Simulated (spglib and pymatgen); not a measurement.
```cif
data_Au16Li60
_chemical_formula_sum 'Li60 Au16'
_space_group_name_H-M_alt 'I-43d'
_space_group_IT_number 220
_space_group_name_Hall 'I -4bd 2c 3'
_cell_length_a 10.70115
_cell_length_b 10.70115
_cell_length_c 10.70115
_cell_angle_alpha 90.000
_cell_angle_beta 90.000
_cell_angle_gamma 90.000
loop_
_atom_site_label
_atom_site_type_symbol
_atom_site_symmetry_multiplicity
_atom_site_Wyckoff_symbol
_atom_site_fract_x
_atom_site_fract_y
_atom_site_fract_z
_atom_site_occupancy
Li1 Li 48 e 0.09597 0.13044 0.28989 1
Li2 Li 12 b 0.12500 0.50000 0.25000 1
Au1 Au 16 c 0.04507 0.04507 0.04507 1
```

Question: What layers does a cut along (001) meet, and what is the surface unit cell?

Answer: Surface mesh 10.701 Å × 10.701 Å, angle 90.0°, area 114.51 Å². The stacking repeats (up to a lateral shift) every 5.351 Å. Layers (atoms within 0.1 Å grouped), per mesh:

```tsv
layer	height (Å)	atoms	gap to next (Å)
1	0.00	Li2	0.31
2	0.31	Li5	0.31
3	0.62	Li2	0.57
4	1.19	Au2 Li2	0.45
5	1.65	Li2	0.45
6	2.10	Li2 Au2	0.57
7	2.68	Li2	0.31
8	2.99	Li5	0.31
9	3.30	Li2	0.57
10	3.87	Au2 Li2	0.45
11	4.32	Li2	0.45
12	4.78	Li2 Au2	0.57
```

Structure: Materials Project mp-567395, relaxed with DFT. By spglib and pymatgen, symprec 0.01 Å.
